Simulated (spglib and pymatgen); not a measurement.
Simulated powder pattern, Cu Kα, λ = 1.54184 Å (kinematic, ideal powder, no thermal factors, no anomalous dispersion; the 14 strongest lines at most, above 1 %, up to 2θ = 90°):

```
2θ (°)  I/Imax (%)
------  ----------
17.52           25
17.85           25
19.99           24
22.55           23
23.44           34
27.43          100
30.32           74
30.40           18
33.74           25
34.87           26
36.16           18
46.55           18
49.29           21
50.02           21
```

Task: To which candidate does the pattern belong?
A. LiYb(WO4)2, P2/c (No. 13), a = 5.3623 Å, b = 5.8807 Å, c = 10.7136 Å, α = γ = 90.00°, β = 111.95°
B. LiIn(WO4)2, C2/c (No. 15), a = 9.7196 Å, b = 11.8126 Å, c = 5.0970 Å, α = γ = 90.00°, β = 91.61°
C. LiY(WO4)2, P2/c (No. 13), a = 5.0995 Å, b = 5.9423 Å, c = 11.0381 Å, α = γ = 90.00°, β = 113.76°
D. YbCu(WO4)2, P2/c (No. 13), a = 5.0622 Å, b = 6.0346 Å, c = 10.8319 Å, α = γ = 90.00°, β = 114.49°

Result: A, LiYb(WO4)2, P2/c (No. 13), a = 5.3623 Å, b = 5.8807 Å, c = 10.7136 Å, α = γ = 90.00°, β = 111.95°

Other candidates: LiY(WO4)2, DFT-relaxed, Materials Project mp-1191085; YbCu(WO4)2, DFT-relaxed, Materials Project mp-16867; LiIn(WO4)2, DFT-relaxed, Materials Project mp-1190195.

Structure: Materials Project mp-19104, relaxed with DFT. Analysis: spglib and pymatgen, 0.01 Å.
